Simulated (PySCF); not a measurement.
Vertical excitations of a molecule C2H3BF2O from PySCF 2.14.0 with TDDFT-ωB97X/def2-SVPD, as energy in eV (oscillator strength): 7.14 (0.008), 8.03 (0.001), 8.64 (0.023), 8.91 (0.034), 9.31 (0.008), 9.51 (0.022), 9.65 (0.016), 9.87 (0.029), 9.99 (0.040), 10.10 (0.004). Lowest triplet (TDA): 6.38 eV. Coordinates come from a B3LYP-D3(BJ)/def2-SVP optimisation. The values are those of a single conformer.

Task: Which structure fits?
A. C=C(F)B(O)F
B. FB1OC[C@H]1F
C. C=COB(F)F
D. O=CCB(F)F

Result: B, FB1OC[C@H]1F
